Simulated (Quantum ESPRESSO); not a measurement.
```yaml
crystal:
  lattice:
    - [0.00000, 4.95559, 4.95559]
    - [4.95559, 0.00000, 4.95559]
    - [4.95559, 4.95559, 0.00000]
  atoms:
    - { symbol: Cs, position: [0.75000, 0.75000, 0.75000] }
    - { symbol: Cs, position: [0.25000, 0.25000, 0.25000] }
    - { symbol: Cs, position: [0.50000, 0.50000, 0.50000] }
    - { symbol: Y, position: [0.00000, 0.00000, 0.00000] }
    - { symbol: F, position: [0.78176, 0.21824, 0.21824] }
    - { symbol: F, position: [0.21824, 0.78176, 0.78176] }
    - { symbol: F, position: [0.21824, 0.78176, 0.21824] }
    - { symbol: F, position: [0.78176, 0.21824, 0.78176] }
    - { symbol: F, position: [0.21824, 0.21824, 0.78176] }
    - { symbol: F, position: [0.78176, 0.78176, 0.21824] }
```
The cell comes from the Materials Project (a computed structure). It is Cs3YF6 in Fm-3m; whether this form has been observed was not checked. Stability against distortions was not tested. The run has no spin polarisation.

With PBE (a modified build of Quantum ESPRESSO; gradients by PAW reconstruction on its ground state; JTH PAW datasets, 22.5 Ha):

```json
[
 {"quantity": "Vzz F (a.u.)", "PBE": "-0.048"}
]
```

Cores are frozen. Against all-electron runs on small test molecules, this scheme's |Vzz| missed by −6 to +4 % (−29 % in KF) on F. Static lattice: thermal averaging is not included.

### Question
What does the LDA, on its own JTH datasets and the same geometry, give?

### Answer
```
quantity         LDA  LDA − PBE
------------  ------  ---------
Vzz F (a.u.)  -0.063     -0.014
```

As single numbers, gradients under 0.02 a.u. lie near what cutoff and mesh leave (some 0.003 a.u. in our sweeps).
